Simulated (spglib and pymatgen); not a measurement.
# Lu₃Ga₈Ir₃ in Immm

Space group Immm (No. 71); a = 4.125 Å, b = 9.696 Å, c = 12.206 Å, α = 90.00°, β = 90.00°, γ = 90.00°

```json
[
 {"atom": "Lu", "site": "2c", "symmetry": "mmm", "x": "0.0000", "y": "0.0000", "z": "0.5000"},
 {"atom": "Lu", "site": "4i", "symmetry": "mm2", "x": "0.0000", "y": "0.0000", "z": "0.1654"},
 {"atom": "Ga", "site": "8l", "symmetry": "m..", "x": "0.0000", "y": "0.2846", "z": "0.3759"},
 {"atom": "Ga", "site": "8l", "symmetry": "m..", "x": "0.0000", "y": "0.3718", "z": "0.1713"},
 {"atom": "Ir", "site": "2b", "symmetry": "mmm", "x": "0.5000", "y": "0.0000", "z": "0.0000"},
 {"atom": "Ir", "site": "4g", "symmetry": "m2m", "x": "0.0000", "y": "0.2235", "z": "0.0000"}
]
```

What layers does a cut along (011) meet, and what is the surface unit cell?

Surface mesh 4.125 Å × 8.062 Å, angle 104.8°, area 32.15 Å². The stacking repeats (up to a lateral shift) every 7.592 Å. Layers (atoms within 0.1 Å grouped), per mesh:

| layer | height (Å) | atoms | gap to next (Å) |
|---|---|---|---|
| 1 | 0.00 | Ga | 0.88 |
| 2 | 0.88 | Ir | 0.17 |
| 3 | 1.06 | Ga | 0.27 |
| 4 | 1.32 | Lu | 0.56 |
| 5 | 1.88 | Ga | 0.69 |
| 6 | 2.58 | Ir | 0.69 |
| 7 | 3.27 | Ga | 0.56 |
| 8 | 3.83 | Lu | 0.27 |
| 9 | 4.10 | Ga | 0.17 |
| 10 | 4.27 | Ir | 0.88 |
| 11 | 5.16 | Ga | 0.89 |
| 12 | 6.05 | Ga | 0.33 |
| 13 | 6.37 | Lu | 0.33 |
| 14 | 6.70 | Ga | 0.89 |

Coordinates from mp-1104032 of the Materials Project (computed, not measured). (spglib and pymatgen; tolerance 0.01 Å.)
